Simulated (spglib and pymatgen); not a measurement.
Space group Fddd, origin choice 1 (No. 70); a = 6.0359 Å, b = 9.4057 Å, c = 10.6501 Å, α = β = γ = 90.00°

```
atom  site  symmetry       x       y       z
----  ----  --------  ------  ------  ------
Sr      8b       222  0.5000  0.5000  0.5000
B      16f       .2.  0.0000  0.1717  0.0000
Rh     16g       ..2  0.0000  0.0000  0.1307
```

Do the factor-group analysis of the Γ-point phonons.

Point group mmm, 10 atoms in the primitive cell, 30 modes. Γ = 2Ag + 4B1g + 4B2g + 5B3g + 2Au + 4B1u + 4B2u + 5B3u. Acoustic: B1u + B2u + B3u. IR active: 3B1u + 3B2u + 4B3u. Raman active: 2Ag + 4B1g + 4B2g + 5B3g. Silent: 2Au. (Labels as in phonopy's character tables, standard setting.)

Coordinates from mp-7348 of the Materials Project (computed, not measured). By spglib and pymatgen, symprec 0.01 Å.
